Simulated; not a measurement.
A self-consistent single point of the (001) slab of Ag (cut from a parent of space group no. 225; 4 atoms in the cell) with the unnamed code.

Method of the run: PBE (plane waves, PAW; the unnamed code).

The change in words: vacuum of 3 angstrom (first run: 14 Å). Reference geometry:
```
Ag
1.0
    2.90653     0.00000     0.00000
   -2.90653     2.90653     0.00000
    0.00000     0.00000    20.16570
Ag
4
Direct
  0.00000   0.00000   0.44904
  0.00000   0.50000   0.34712
  0.00000   0.00000   0.65288
  0.00000   0.50000   0.55096
```

Reference input (self-consistent single point, DFT, PBE, plane waves, default PAW files): basis.ecutwfc = 420 eV; kpoints.mp_grid.grid = 14 14 1; hamiltonian.xc = pbe; hamiltonian.pseudopotentials = {kind: paw} (the program's default PAW files); scf.occupations.method = fermi_dirac; scf.occupations.width = 0.1 eV. This run's input differs from it in these lines:

Input for the unnamed code:
```diff
@@ -5,8 +5,8 @@
     - [-2.90652700, 2.90652700, 0.00000000]
-    - [0.00000000, 0.00000000, 20.16570000]
+    - [0.00000000, 0.00000000, 9.16570300]
   atoms:
-    - { symbol: Ag, position: [0.00000000, 0.00000000, 0.44904000] }
-    - { symbol: Ag, position: [0.00000000, 0.50000000, 0.34712400] }
-    - { symbol: Ag, position: [0.00000000, 0.00000000, 0.65287600] }
-    - { symbol: Ag, position: [0.00000000, 0.50000000, 0.55096000] }
+    - { symbol: Ag, position: [0.00000000, 0.00000000, 0.38788200] }
+    - { symbol: Ag, position: [0.00000000, 0.50000000, 0.16365400] }
+    - { symbol: Ag, position: [0.00000000, 0.00000000, 0.83634600] }
+    - { symbol: Ag, position: [0.00000000, 0.50000000, 0.61211800] }
 basis:
```

Log, with long lists cut:

```
SCF iter   1: F=—  HF=-30361.947080 eV  |F-HF|=—  |Δ(HF+E_count)|=         —  Δρ=1.59e-3  dr2=1.28e-3  ethr=1.77e-3  ⟨swp⟩=5.6  Hψ=5298  notcnv=0  defer=37
all-band conjugate gradients solve this SCF's bands
preconditioner: auto → Kerker (q_TF=auto, 2.720 Å⁻¹)
SCF iter   2: F=—  HF=-30361.948535 eV  |F-HF|=—  |Δ(HF+E_count)|=   1.45e-3  Δρ=8.95e-4  dr2=4.24e-4  ethr=1.69e-6  ⟨swp⟩=2.2  Hψ=2870  notcnv=0  defer=36
   [... lines left out ...]
SCF iter   4: F=—  HF=-30361.948594 eV  |F-HF|=—  |Δ(HF+E_count)|=   1.42e-5  Δρ=8.01e-5  dr2=7.33e-6  ethr=5.75e-8  ⟨swp⟩=2.0  Hψ=2272  notcnv=0  defer=36
SCF iter   5: F=—  HF=-30361.948595 eV  |F-HF|=—  |Δ(HF+E_count)|=   1.03e-6  Δρ=2.24e-5  dr2=1.92e-6  ethr=9.65e-9  ⟨swp⟩=2.6  Hψ=2428  notcnv=0  defer=36
SCF iter   6: F=—  HF=-30361.948595 eV  |F-HF|=—  |Δ(HF+E_count)|=   1.26e-7  Δρ=8.53e-6  dr2=5.19e-7  ethr=2.53e-9  ⟨swp⟩=1.0  Hψ=1579  notcnv=0  defer=36
SCF iter   7: F=-30361.948595 eV  HF=-30361.948595 eV  |F-HF|=3.30e-8  |Δ(HF+E_count)|=   5.37e-8  Δρ=4.32e-6  dr2=4.19e-8  ethr=1.32e-10  ⟨swp⟩=7.6  Hψ=6821  notcnv=0
SCF 1 converged in 7 iterations: F = -30361.948595 eV  dr2 = 4.19e-8
Free energy (F): -30361.948595 eV
Internal energy: -30361.910000 eV  (E = F + TS)
E sigma→0 (E₀):  -30361.929297 eV
Entropy (-TS):   -0.038595 eV (-9.649 meV/atom)
Fermi energy:    14.592095 eV
--- Forces (eV/Å), atoms counted from 1 ---
  atom   1  Ag    -0.00000000     0.00000000    -0.09246495
  atom   2  Ag     0.00000000     0.00000000    -0.55626730
  atom   3  Ag     0.00000000     0.00000000     0.55626730
  atom   4  Ag     0.00000000     0.00000000     0.09246495
--- Stress (GPa, compression-positive) ---
       -0.979251      -0.000000       0.000000
       -0.000000      -0.979251      -0.000000
        0.000000      -0.000000      -1.613159
  P = ⅓ Tr σ = -1.1906 GPa (-11.906 kbar)
  The stress holds the Pulay correction. Without it, at fixed plane waves, as pw.x and ABINIT print it: P = -1.2524 GPa
```

The run converged in 7 iterations. Against the reference run the free energy drops by 150 meV/atom and the largest force goes from 0.123 to 0.556 eV/Å.

The starting cell has typed, rounded lattice constants, without a prior relaxation at this level. The slab is cut from that crystal, and its faces are unrelaxed. Its lattice was rescaled by up to half a per cent.
